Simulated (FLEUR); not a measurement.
FLEUR run on CdTe (R3m, 2 atoms in the cell): self-consistent single point.

Level of theory: PBE, all-electron FLAPW (FLEUR), scalar-relativistic valence.

```xyz
2
Lattice="0.0000 3.2497 3.2497 3.2497 0.0000 3.2497 3.2497 3.2497 0.0000" Properties=species:S:1:pos:R:3 pbc="T T T"
Cd     0.0289     0.0289     0.0289
Te     1.6249     1.6249     1.6249
```

Reference input (self-consistent single point, DFT, PBE, all-electron FLAPW (FLEUR), scalar-relativistic valence): Kmax = 4.1 1/bohr; GmaxXC = 12.3 1/bohr; xcFunctional = pbe; jspins = 1; l_soc = F; mode = hist; fermiSmearingEnergy = 0.00183747 Htr; mesh (inpgen div1-3) = 3 3 3; inpgen gamma flag = false; Gmax = 12.3 1/bohr; numbands = 0; maxIterBroyd = 15. This run's input differs from it in these lines:

```diff
@@ -23,3 +23,3 @@
    <calculationSetup>
-      <cutoffs Kmax="4.1" Gmax="12.3" GmaxXC="12.3" numbands="0"/>
+      <cutoffs Kmax="3.89" Gmax="11.7" GmaxXC="11.7" numbands="0"/>
       <scfLoop itmax="80" minDistance="0.00001" maxIterBroyd="15" imix="Anderson" alpha="0.05" precondParam="0.0" spinf="2.0"/>
```

The program printed (abridged):

```
 Iteration:     1   Distance:       4.97388384 me/bohr^3
 Iteration:     2   Distance:       4.54603099 me/bohr^3
 Iteration:     3   Distance:       2.76887096 me/bohr^3
 Iteration:     4   Distance:       0.84974464 me/bohr^3
 Iteration:     5   Distance:       0.62797159 me/bohr^3
   [... 8 lines left out ...]
 Iteration:    14   Distance:       0.00002383 me/bohr^3
 Iteration:    15   Distance:       0.00001176 me/bohr^3
 Iteration:    16   Distance:       0.00001086 me/bohr^3
 Iteration:    17   Distance:       0.00000574 me/bohr^3
 Reset of history
 Run finished successfully
 Stop message:
   Structural relaxation: new displacements generated

[file out, last iteration]
             iter=     18
[...]
          total density-effective poten   -2.0546868038E+04
          total charge density-energy d   -3.3097295296E+02
 Updated energy parameters for spin:           1
[...]
 fermi energy and band-weighting factors:
    0.599152    0.655296    0.655296

[...]
FERMIE:
          first approx. to ef    (T=0)  :   0.152816 htr   (energy of the highest occ. eigenvalue)
          number of occ. states  (T=0)  :        102
          first approx. to seigv (T=0)  : -26.202465 htr
          sum of weights of occ. states :  17.000000
          sum of semicore charge        :   0.000000 e
FERHIS:  Fermi-Energy by histogram:
          bandgap                     :   0.025469 htr
   [... lines left out ...]
          charge neutrality (T=0)     :   0.000000    (zero if the highest occ. eigenvalue is "entirely" occupied)
     EF_NEWTON:  Adjust Fermi-Energy by Newton-Method.
 Direct bandgap for spin            1 :    2.5468741518674232E-002  Htr
 ---->    free energy=                    -12392.9554814605 htr
   [... lines left out ...]
      extrapolation for T->0
 ---->    total electron energy=          -12392.9554799696 htr
 ***** TOTAL FORCES ON ATOMS *****
 TOTAL FORCE FOR ATOM TYPE=  1  X=  0.055   Y=  0.055   Z=  0.055
                       FX_TOT=-0.002832 FY_TOT=-0.002832 FZ_TOT=-0.002832
 TOTAL FORCE FOR ATOM TYPE=  2  X=  3.071   Y=  3.071   Z=  3.071
                       FX_TOT= 0.002832 FY_TOT= 0.002832 FZ_TOT= 0.002832
```

The run converged in 17 iterations. FLEUR gives forces in its relaxation mode, with a further iteration, so its stop message speaks of a relaxation. Against the reference run the free energy goes up by 17.3 meV/atom and the gap on the mesh hardly changes (0.694 to 0.693 eV).

The starting cell has typed, rounded lattice constants, without a prior relaxation at this level. Its lattice was rescaled by up to half a per cent. One atom was moved a little off its site on purpose. Spin-orbit coupling is off. Values depend on the basis (sphere radii, cutoffs, local orbitals), which need not be converged.
